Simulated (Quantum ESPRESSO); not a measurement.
## Rb2NaYBr6 (changed cell): field gradients at the nuclei

```
NaRb2YBr6
1.0
    0.00000     5.76582     5.59456
    5.76582     0.00000     5.59456
    5.76582     5.76582     0.00000
Rb Na Y Br
2 1 1 6
Direct
  0.75000   0.75000   0.75000
  0.25000   0.25000   0.25000
  0.50000   0.50000   0.50000
  0.00000   0.00000   0.00000
  0.75735   0.24265   0.24265
  0.24265   0.75735   0.75735
  0.24265   0.75735   0.24265
  0.75735   0.24265   0.75735
  0.24691   0.24691   0.75309
  0.75309   0.75309   0.24691
```
The cell was made here from a computed Materials Project entry: strained by -2 % along the cube axis and by +1 % across it, atoms relaxed (PBE without dispersion, pw.x of a modified build of Quantum ESPRESSO, symmetry kept). The parent is Rb2NaYBr6 in Fm-3m; whether this form has been observed was not checked. Stability against distortions was not tested. The run has no spin polarisation.

Computed: field gradients by PBE PAW (JTH datasets; density from pw.x of Quantum ESPRESSO, gradients reconstructed from it by a script), 30 Ha, k-mesh 4×4×4 through Γ.

| site | site symmetry | Vzz (a.u.) | η_Q | ∣C_Q∣ (MHz) |
|---|---|---|---|---|
| Rb (atoms 1, 2) | -4m2 | under 0.02 | – | under 1.3 (⁸⁵Rb) |
| Na (atom 3) | 4/mmm | -0.039 | 0.00 | 0.95 (²³Na) |
| Y (atom 4) | 4/mmm | -0.116 | 0.00 | – |
| Br1 (atoms 5, 6, 7, 8) | m2m | 0.950 | 0.11 | 69.8 (⁷⁹Br) |
| Br2 (atoms 9, 10) | 4mm | 0.910 | 0.00 | 66.9 (⁷⁹Br) |

Quadrupole moments taken as inputs (sizes, barn, from the tables of PySCF and pymatgen): ⁸⁵Rb 0.276, ²³Na 0.104, ⁷⁹Br 0.313.

Convention: |Vzz| is the largest principal value, η_Q = (Vxx − Vyy)/Vzz, |C_Q| = |eQVzz/h|. Cores are frozen. Against all-electron runs on small test molecules, this scheme's |Vzz| missed by −5 % on Br. Na, Y had no test against all-electron runs. Static lattice: thermal averaging is not included.
